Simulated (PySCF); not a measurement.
Gas-phase reaction: 2 CH3 = C2H2 (acetylene) + 4 H

Method: PySCF energies plus ideal-gas RRHO corrections (1 bar). 'Table' is the NASA 1993 thermochemical table (part measured, part estimated). † marks an energy on the PBE0/def2-TZVP geometry and frequencies; other levels use their own. CCSD(T) freezes the core. Open shells (unrestricted): CH3 (multiplicity 2), H (multiplicity 2); the rest are closed-shell singlets. CCSD(T) isn't extrapolated to the basis-set limit.

```csv
level,"ΔH°(298 K), kJ"
table,806.4
BLYP/def2-TZVP†,801.1
CCSD(T)/def2-SVP†,?
HF/def2-TZVP†,?
M06-2X/def2-TZVP†,?
PBE/def2-TZVP†,?
PBE0/def2-SVP†,812.0
PBE0/def2-TZVP,814.8
LDA/def2-TZVP†,840.9
ωB97M-V/def2-TZVP†,806.2
```

Question: Fill in the missing entries.

Answer: 
- CCSD(T)/def2-SVP†, ΔH°(298 K), kJ: 782.4
- HF/def2-TZVP†, ΔH°(298 K), kJ: 727.6
- M06-2X/def2-TZVP†, ΔH°(298 K), kJ: 795.7
- PBE/def2-TZVP†, ΔH°(298 K), kJ: 785.8
